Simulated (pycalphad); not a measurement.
# Phase fractions of Cr-64.21Cu (wt.%)

Computed with pycalphad from the COST 507 light-alloy database (1999), at 1 atm. The data set is of 1999 and partly superseded. Phase fractions are per mole of atoms. Kinetics are ignored, which matters at the lower temperatures.

```csv
T (°C),LIQUID,BCC_A2,FCC_A1
1567,1.000,-,-
1487,0.754,0.246,-
1407,0.664,0.336,-
1327,0.636,0.364,-
1247,0.622,0.378,-
1167,0.613,0.387,-
1087,0.606,0.394,-
1007,-,0.402,0.598
927,-,0.404,0.596
847,-,0.404,0.596
767,-,0.405,0.595
687,-,0.405,0.595
607,-,0.405,0.595
527,-,0.405,0.595
447,-,0.405,0.595
367,-,0.405,0.595
287,-,0.405,0.595
```

FCC_A1 is fcc; BCC_A2 is bcc.
